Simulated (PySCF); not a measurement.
Gas-phase reaction: Al(OH)₃ + 3 Cl = AlCl₃ + 3 OH

Method: PySCF energies plus ideal-gas RRHO corrections (1 bar). † marks an energy on the PBE0/def2-TZVP geometry and frequencies; other levels use their own. MP2 freezes the core. Open shells (unrestricted): Cl (multiplicity 2, electronic degeneracy 6), OH (multiplicity 2, electronic degeneracy 4); the rest are closed-shell singlets. Spin-orbit splitting is ignored; it lowers the true energy and changes the entropy of Cl, OH. Al(OH)₃: computed as isolated molecules; such fragments, hydroxides, amides, oligomers or adducts are transient or little studied in the gas. MP2 isn't extrapolated to the basis-set limit; its ΔH°(298 K) is 173.3 kJ in def2-SVP and 175.3 kJ in def2-TZVPP. The harmonic model lacks anharmonicity and excited electronic states, which grow with temperature; levels with a mode under 35 cm⁻¹ are left out.

```
level               ΔE electronic, kJ  ΔH°(298 K), kJ  ΔS°(298 K), J/K  ΔG°(2500 K), kJ
------------------  -----------------  --------------  ---------------  ---------------
M06-2X/def2-TZVP†                 168             145               57               45
MP2/def2-TZVPP†                   199             175               57               76
PBE/def2-SVP                      148             125               55               34
PBE0/def2-TZVP                    121              97               57               -2
ωB97M-V/def2-TZVP†                139             116               57               17
```
ΔH° is lowest at PBE0/def2-TZVP and highest at MP2/def2-TZVPP†. No reference value is set beside these.
